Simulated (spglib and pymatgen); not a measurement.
HoBe13: a form to analyse

Space group Fm-3c (No. 226); a = b = c = 10.1853 Å, α = β = γ = 90.00°

```tsv
atom	site	symmetry	x	y	z
Ho	8a	432	0.2500	0.2500	0.2500
Be	8b	m-3.	0.0000	0.0000	0.0000
Be	96i	m..	0.0000	0.1138	0.1763
```

**Question.** List the spots of the zero-order Laue zone for the beam along [001].

**Answer.** one of each Friedel pair, out to 0.62 1/Å (kinematic intensities, thin crystal, no double diffraction; above 0.5 % of the strongest):

```csv
hkl,g (1/Å),d (Å),I (%)
200,0.196,5.093,22
020,0.196,5.093,22
220,0.278,3.601,77
2 -2 0,0.278,3.601,77
400,0.393,2.546,82
040,0.393,2.546,82
420,0.439,2.277,100
4 -2 0,0.439,2.277,100
240,0.439,2.277,100
2 -4 0,0.439,2.277,100
440,0.555,1.801,17
4 -4 0,0.555,1.801,17
620,0.621,1.610,57
6 -2 0,0.621,1.610,57
260,0.621,1.610,57
2 -6 0,0.621,1.610,57
```

Structure: Materials Project mp-1193889, relaxed with DFT. (spglib and pymatgen; tolerance 0.01 Å.)
